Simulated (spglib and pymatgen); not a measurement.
```
SrZnIn3
1.0
   -2.31441     2.31441     6.06041
    2.31441    -2.31441     6.06041
    2.31441     2.31441    -6.06041
Sr Zn In
1 1 3
Direct
  0.00478   0.00478   0.00000
  0.61397   0.61397   0.00000
  0.74198   0.24198   0.50000
  0.24198   0.74198   0.50000
  0.39730   0.39730   0.00000
```

### Question
Compute the reciprocal basis b1, b2, b3 (a_i·b_j = 2π δ_ij).

### Answer
rows in 1/Å:
```
0.0000  1.3574  0.5184
1.3574  0.0000  0.5184
1.3574  1.3574  0.0000
```

Zone volume 1.910 Å⁻³.

### Question
How many irreducible k-points remain of a Γ-centred 8×8×8 mesh, with time reversal?

### Answer
59 of 512.

Structure: Materials Project mp-1217777, relaxed with DFT. Analysis: spglib and pymatgen, 0.01 Å.
